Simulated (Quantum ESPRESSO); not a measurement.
Quick settings and what they miss: Ag3As (P1, 8 atoms in the cell)

Self-consistent single point.

```
Ag3As
1.0
    5.94004     0.00000     0.00000
   -2.97002     5.14423     0.00000
    0.00000     0.00000     4.80041
Ag As
6 2
Cartesian
  1.49890   0.78303   3.53976
  1.57699   4.24850   1.14873
  0.04753   1.78047   1.30428
  2.90981   3.43528   3.57370
  4.47385   0.88685   3.55714
 -1.50386   4.26721   1.32112
  2.94372   1.65931   1.25346
 -0.06688   3.51625   3.50345
```

Computed with PBEsol, GBRV 1.5 ultrasoft (PBESOL) pseudopotentials (plane waves; Quantum ESPRESSO).

Base settings: ecutwfc = 40 Ry; ecutrho = 320 Ry; occupations = smearing; smearing = cold; degauss = 0.0073499 Ry; potentials = {Ag: ag_pbesol_v1.4.uspp.F.UPF, As: as_pbesol_v1.uspp.F.UPF}; K_POINTS = automatic 3 3 3 0 0 0; conv_thr = 1e-09 Ry; mixing_beta = 0.7.

Tight run (finer mesh or higher cutoff; not a proven limit): ecutwfc: 40 Ry → 56 Ry; ecutrho: 320 Ry → 448 Ry; conv_thr: 1e-09 Ry → 7.3e-11 Ry; K_POINTS: automatic 3 3 3 0 0 0 → automatic 5 5 5 0 0 0. It gave Fermi level (on the code's own zero) 14.09 eV; pressure -5.65 GPa; largest force (vector length) 0.700 eV/Å.

Quick runs, as changes from the base:
- A: the base itself
- B: ecutwfc: 40 Ry → 20 Ry; ecutrho: 320 Ry → 160 Ry; smearing: cold → fd; degauss: 0.0073499 Ry → 0.0147 Ry; K_POINTS: automatic 3 3 3 0 0 0 → automatic 2 2 2 0 0 0
- C: conv_thr: 1e-09 Ry → 7.3e-06 Ry; K_POINTS: automatic 3 3 3 0 0 0 → automatic 4 4 4 0 0 0
- D: ecutwfc: 40 Ry → 28 Ry; ecutrho: 320 Ry → 224 Ry; K_POINTS: automatic 3 3 3 0 0 0 → automatic 4 4 4 0 0 0

Energies are extrapolated to zero smearing width, which holds to low order in the width alone (under cold and Methfessel-Paxton smearing the free energy itself is taken).

Dashes: time of B, under 30 s; pressure of C, not trusted under this conv_thr with d or f elements.

The count of work is k-points × plane waves × bands × iterations; it is no time. Core times come from one kind of shared machine and are given to one figure; runs under 30 s give none.

The starting cell comes from a database of computed structures (which also holds hypothetical and non-ambient phases and stackings), without a prior relaxation at this level. Its atoms were displaced at random from the sites of space group no. 194. In the base run, with a pressure of about -6 GPa the cell is away from its equilibrium volume at this level. The run gives no clean gap (levels at the Fermi energy touch, overlap or are partly filled at this smearing), which alone does not show that the compound is a metal. Without a gap this mesh is coarse (it stands for a supercell whose shortest vector is 14 Å).

```csv
run,energy less tight (meV/atom),pressure less tight (GPa),largest miss in a force vector (eV/Å),count of work / tight,core time / tight (rough)
A,47.9,-0.82,0.228,0.14,0.2
B,9499.4,-430.50,0.420,0.025,–
C,39.7,–,0.053,0.20,0.2
D,262.3,-21.54,0.052,0.19,0.2
```

Among the runs at the tight run's level, the energy misses run from 39.7 to 9499.4 meV/atom.

Left out of this page: 2 runs of the series outside the window shown, repeating another row's setting, or not comparable.
